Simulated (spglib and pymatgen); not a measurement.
Space group I4/mmm (No. 139); a = 4.304 Å, b = 4.304 Å, c = 10.000 Å, α = 90.00°, β = 90.00°, γ = 90.00°

| atom | site | symmetry | x | y | z |
|---|---|---|---|---|---|
| Sr | 2a | 4/mmm | 0.0000 | 0.0000 | 0.0000 |
| Si | 4e | 4mm | 0.0000 | 0.0000 | 0.3736 |
| Pd | 4d | -4m2 | 0.0000 | 0.5000 | 0.2500 |

Task: Decompose the zone-centre vibrations into irreducible representations and say which are IR or Raman active.

Result: Point group 4/mmm, 5 atoms in the primitive cell, 15 modes. Γ = A1g + B1g + 2Eg + 3A2u + 3Eu. Acoustic: A2u + Eu. IR active: 2A2u + 2Eu. Raman active: A1g + B1g + 2Eg. Silent: none. (Labels as in phonopy's character tables, standard setting.)

Task: Can this crystal be polar, piezoelectric or chiral, and how many independent tensor components has it?

Result: 
| Item | Result |
|---|---|
| Point group | 4/mmm |
| Centre of inversion | yes |
| Chiral (Sohncke) group | no |
| Spontaneous polarisation | forbidden |
| Dielectric tensor | 2 independent; non-zero ε11, ε22, ε33 |
| Piezoelectric tensor | all zero |
| Elastic tensor | 6 independent; non-zero C11, C12, C13, C22, C23, C33, C44, C55, C66 |

(Cartesian frame: a along x, b in the xy plane; Voigt indices.)

Coordinates from mp-568402 of the Materials Project (computed, not measured). Analysis: spglib and pymatgen, 0.01 Å.
